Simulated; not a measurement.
# S on Au(111): change of the work function, part 2 of 2

How does S on the fcc site change the work function of Au(111) as the layer fills?

Plane-wave DFT, PBE, built-in PAW.

So far, work function, upper face (eV): step 2 (the clean slab) 5.16; step 3 (37 atoms, coverage 0.111 ML, cell 3x3) 5.28; step 4 (17 atoms, coverage 0.25 ML, cell 2x2) 5.32.

### 5. Adsorbate added, k-mesh 6×6×1, coverage 0.5 ML

System of this step: Au8S (S/Au(111)). The cell holds 18 atoms: 16 Au and 2 S. Cell: a = 5.770 Å, b = 5.770 Å, c = 27.133 Å, α = 90.0°, β = 90.0°, γ = 60.0°. Vacuum lies along c.

File input.yaml:

```yaml
crystal:
  lattice:
    - [5.7699913344, 0.0, 0.0]
    - [2.8849956672, 4.9969590752, 0.0]
    - [0.0, 0.0, 27.1325821463]
  atoms:
    - { symbol: Au, position: [0.0, 0.0, 0.3317045149] }
    - { symbol: Au, position: [0.1666666667, 0.1666666667, 0.4185222415] }
    - { symbol: Au, position: [0.3333333333, 0.3333333333, 0.5083406596] }
    - { symbol: Au, position: [0.0, 0.0, 0.6004621817] }
    - { symbol: Au, position: [0.0, 0.5, 0.3317045149] }
    - { symbol: Au, position: [0.1666666667, 0.6666666667, 0.4185222415] }
    - { symbol: Au, position: [0.3333333333, 0.8333333333, 0.5083406596] }
    - { symbol: Au, position: [0.0, 0.5, 0.6004621817] }
    - { symbol: Au, position: [0.5, 0.0, 0.3317045149] }
    - { symbol: Au, position: [0.6666666667, 0.1666666667, 0.4185222415] }
    - { symbol: Au, position: [0.8333333333, 0.3333333333, 0.5083406596] }
    - { symbol: Au, position: [0.5, 0.0, 0.6004621817] }
    - { symbol: Au, position: [0.5, 0.5, 0.3317045149] }
    - { symbol: Au, position: [0.6666666667, 0.6666666667, 0.4185222415] }
    - { symbol: Au, position: [0.8333333333, 0.8333333333, 0.5083406596] }
    - { symbol: Au, position: [0.5, 0.5, 0.6004621817] }
    - { symbol: S, position: [0.1666666667, 0.1666666667, 0.6682954851] }
    - { symbol: S, position: [0.6666666667, 0.1666666667, 0.6682954851] }
kpoints:
  mp_grid: { grid: [6, 6, 1] }
hamiltonian:
  xc: pbe
scf:
  occupations: { method: fermi_dirac, width: 0.1 }
  convergence: { dr2_threshold: 1.0e-08 }
efield:
  axis: 3
  dipole_correction: true
  ramp_position: 0.97
  ramp_width: 0.06
relax:
  f_tol: 0.02
  max_steps: 60
  constraints: [{ sites: [0, 1, 4, 5, 8, 9, 12, 13] }]
output:
  dos: { projected: true, e_range: [-8, 4] }
  write_potential: true
  write_density: true
  volumetric_format: npy
  elf: true
```

On the command line:

```sh
$ dft run input.yaml --threads 4 --pin off --max-ram 16384MiB --backend cpu --events-out ev --progress --plain --runs-dir out
```

Elapsed: 7.2 min, on 4 threads of Arm Neoverse V1, shared host; peak memory 3.9 GiB; 28 min of CPU time.

Relaxation path:

```csv
step,energy less that of the first step (eV),largest force component (eV/Å)
1,0.0000,1.0078
2,0.1366,1.5613
3,-0.1811,0.2651
4,-0.2208,0.0734
5,-0.2334,0.0568
6,-0.2353,0.0116
```

Relaxation step 2 was tried and not accepted.

The run keeps the 4 symmetry operations that it works with, so distortions that break them were not tested.

The atoms that moved most (Å):

```csv
atom,dx,dy,dz,length
S18,0.000,0.263,-0.005,0.263
S17,0.000,0.263,-0.005,0.263
Au4,0.000,-0.090,0.142,0.168
Au12,0.000,-0.090,0.142,0.168
Au16,0.000,0.031,-0.129,0.133
Au8,0.000,0.031,-0.129,0.133
Au7,0.000,0.018,0.090,0.092
Au15,0.000,0.018,0.090,0.092
```

The relaxed structure:

```
Au S
1.0
     5.76999    0.00000    0.00000
     2.88500    4.99696    0.00000
     0.00000    0.00000   27.13258
Au S
16 2
Direct
  0.00000 0.00000 0.33170
  0.16667 0.16667 0.41852
  0.33356 0.33288 0.50680
  0.00901 0.98198 0.60570
  0.00000 0.50000 0.33170
  0.16667 0.66667 0.41852
  0.33151 0.83698 0.51165
  0.99695 0.50610 0.59571
  0.50000 0.00000 0.33170
  0.66667 0.16667 0.41852
  0.83356 0.33288 0.50680
  0.50901 0.98198 0.60570
  0.50000 0.50000 0.33170
  0.66667 0.66667 0.41852
  0.83151 0.83698 0.51165
  0.49695 0.50610 0.59571
  0.14038 0.21925 0.66810
  0.64038 0.21925 0.66810
```

The relaxation took 6 steps and lowered the energy by 0.24 eV; the largest force on the free atoms ends at 0.012 eV/Å.

The covered face has 5.40 eV, +0.23 eV against the clean one; the bare back face has moved by +0.05 eV, a measure of how thin the slab is.

### 6. The covered slab, k-mesh 12×12×1, coverage 1 ML

System of this step: Au4S (S/Au(111)). The cell holds 5 atoms: 4 Au and 1 S. Cell: a = 2.885 Å, b = 2.885 Å, c = 27.133 Å, α = 90.0°, β = 90.0°, γ = 60.0°. Vacuum lies along c.

input.yaml, the sections that differ from step 5:

```yaml
crystal:
  lattice:
    - [2.8849956672, 0.0, 0.0]
    - [1.4424978336, 2.4984795376, 0.0]
    - [0.0, 0.0, 27.1325821463]
  atoms:
    - { symbol: Au, position: [0.0, 0.0, 0.3317045149] }
    - { symbol: Au, position: [0.3333333333, 0.3333333333, 0.4185222415] }
    - { symbol: Au, position: [0.6666666667, 0.6666666667, 0.5083406596] }
    - { symbol: Au, position: [0.0, 0.0, 0.6004621817] }
    - { symbol: S, position: [0.3333333333, 0.3333333333, 0.6682954851] }
kpoints:
  mp_grid: { grid: [12, 12, 1] }
relax:
  f_tol: 0.02
  max_steps: 60
  constraints: [{ sites: [0, 1] }]
output:
  write_potential: true
  write_density: true
  volumetric_format: npy
# hamiltonian, scf, efield: as in step 5
```

Elapsed: 19 s, on 4 threads; peak memory 0.56 GiB.

The steps of the relaxation:

```csv
step,energy less that of the first step (eV),largest force component (eV/Å)
1,0.0000,1.8386
2,-0.1778,0.7723
3,-0.2594,0.1802
4,-0.2658,0.0088
```

The run keeps the 6 symmetry operations that it works with, so distortions that break them were not tested.

The atoms that moved most (Å):

```csv
atom,dx,dy,dz,length
S5,0.000,0.000,0.368,0.368
Au4,0.000,0.000,-0.026,0.026
Au3,0.000,0.000,0.024,0.024
```

Final coordinates:

```cif
data_structure
_symmetry_space_group_name_H-M 'P 1'
_symmetry_Int_Tables_number 1
_cell_length_a 2.8850
_cell_length_b 2.8850
_cell_length_c 27.1326
_cell_angle_alpha 90.000
_cell_angle_beta 90.000
_cell_angle_gamma 60.000
_cell_volume 195.57
loop_
_atom_site_label
_atom_site_type_symbol
_atom_site_fract_x
_atom_site_fract_y
_atom_site_fract_z
_atom_site_occupancy
Au1 Au 0.00000 0.00000 0.33170 1
Au2 Au 0.33333 0.33333 0.41852 1
Au3 Au 0.66667 0.66667 0.50924 1
Au4 Au 0.00000 0.00000 0.59951 1
S5 S 0.33333 0.33333 0.68184 1
```

Running mean over 2.356 Å of the planar mean; the ramp of the sawtooth is left out. The electron's electrostatic potential energy less the Fermi level by z:

```csv
z (Å),electron's electrostatic potential energy less the Fermi level (eV)
3.5,5.23
4.0,5.23
4.5,5.22
5.0,5.22
5.5,5.21
6.0,5.16
6.5,4.98
7.0,4.15
7.5,1.20
8.0,-3.34
8.5,-6.97
9.0,-8.19
9.5,-8.47
10.0,-8.58
10.5,-8.65
11.0,-8.69
11.5,-8.61
12.0,-8.12
12.5,-7.75
13.0,-7.90
13.5,-8.41
14.0,-8.49
14.5,-8.07
15.0,-7.80
15.5,-8.02
16.0,-8.52
16.5,-8.63
17.0,-8.32
17.5,-7.14
18.0,-5.48
18.5,-4.21
19.0,-3.12
19.5,-0.447
20.0,2.86
20.5,4.92
21.0,5.42
21.5,5.52
22.0,5.54
22.5,5.55
23.0,5.55
23.5,5.55
24.0,5.55
```

The relaxation took 4 steps and lowered the energy by 0.27 eV; the largest force on the free atoms ends at 0.0088 eV/Å.

The covered face has 5.55 eV, +0.39 eV against the clean one; the bare back face has moved by +0.14 eV, a measure of how thin the slab is.

### 7. Work function against coverage

This step: plane-wave DFT, PBE, built-in PAW; work function against coverage.

The runs are now put side by side.

Numbers from this step:

```yaml
work_function_of_the_clean_face: 5.161 eV
largest_change_of_the_work_function: 0.3854 eV
```

The work function of the covered face by coverage:

```csv
coverage (adsorbates/nm²),work function of the covered face (eV)
0.00,5.16
1.54,5.28
3.47,5.32
6.94,5.40
13.87,5.55
```

The dipole per adsorbate comes from the change of the cell's dipole. Coverage, by row:

```csv
coverage (1/nm²),coverage (ML),work function (eV),change (eV),"dipole per adsorbate, positive end outwards (debye)",mean height of the added atoms over the highest substrate atom (Å)
1.541,0.1111,5.284,0.1227,-0.139,1.604
3.468,0.25,5.315,0.154,-0.084,1.652
6.937,0.5,5.396,0.2348,-0.07,1.693
13.87,1,5.546,0.3854,-0.048,2.234
```

### 8. Results

```yaml
work_function_of_the_clean_face: 5.16 eV
work_function_at_0p11_ml: 5.28 eV
work_function_at_0p25_ml: 5.32 eV
work_function_at_0p5_ml: 5.40 eV
work_function_at_1_ml: 5.55 eV
dipole_per_adsorbate_at_0p11_ml_positive_end_outwards: -0.14 D
```

What this shows: At the lowest coverage S changes the work function of Au(111) by under 0.15 eV, within the error of so thin a slab; the largest change, +0.39 eV, comes at higher coverage. At the highest coverage the adsorbates are pressed to about 2.9 Å, closer than unbonded atoms of this kind usually come, so a real layer may not reach it. The slab has 4 layers, at the tabulated experimental lattice constant, one starting site was run, and quantum-size effects of a slab this thin can reach one or two tenths of an eV.

[Logs are printed without paths, hosts, clocks, repeated set-up lines and the standing remarks that a program may print on its own settings, such as how far it seeks lower states.]

[Hosts, paths, dates, database ids (printed as entryN), source tags and the programs' standing remarks are cut or masked in the printed files.]

[Maps of the electrostatic potential energy from the program leave out the sawtooth potential of an applied field or a dipole correction, so their vacuum need not be flat; planar profiles and work functions include it.]
